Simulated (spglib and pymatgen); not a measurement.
## NdInNi4 structure problem

NdInNi4: cubic, a = 7.0789 Å, b = 7.0789 Å, c = 7.0789 Å, α = 90.00°, β = 90.00°, γ = 90.00°.

Problem. Compute d for (133) and (310) and their interplanar angle.

Solution. d(133) = 1.624 Å, d(310) = 2.239 Å, angle between normals 64.2°; both lie in the zone [-3 9 -8].

Problem. Give the spacings of the planes (131) and (1 3 -1) and the angle between them.

Solution. d(131) = 2.134 Å, d(1 3 -1) = 2.134 Å, angle between normals 35.1°; both lie in the zone [-3 1 0].

Problem. Compute d for (-1 3 3) and (302) and their interplanar angle.

Solution. d(-1 3 3) = 1.624 Å, d(302) = 1.963 Å, angle between normals 79.0°; both lie in the zone [6 11 -9].

The structure is the DFT-relaxed one (GGA, GGA+U or r2SCAN) of Materials Project entry mp-1206218. Analysis: spglib and pymatgen, 0.01 Å.
